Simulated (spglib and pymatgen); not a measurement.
Space group P-6m2 (No. 187); a = b = 4.085 Å, c = 3.809 Å, α = β = 90.00°, γ = 120.00°

| atom | site | symmetry | x | y | z |
|---|---|---|---|---|---|
| Tm | 1a | -6m2 | 0.0000 | 0.0000 | 0.0000 |
| P | 1f | -6m2 | 0.6667 | 0.3333 | 0.5000 |
| Pt | 1d | -6m2 | 0.3333 | 0.6667 | 0.5000 |

Q: What layers does a cut along (001) meet, and what is the surface unit cell?

A: Surface mesh 4.085 Å × 4.085 Å, angle 120.0°, area 14.45 Å². The stacking repeats (up to a lateral shift) every 3.809 Å. Layers (atoms within 0.1 Å grouped), per mesh:

```
layer  height (Å)  atoms  gap to next (Å)
-----  ----------  -----  ---------------
1            0.00   P Pt             1.90
2            1.90     Tm             1.90
```

Structure: Materials Project mp-7169, relaxed with DFT. Worked out with spglib and pymatgen to 0.01 Å.
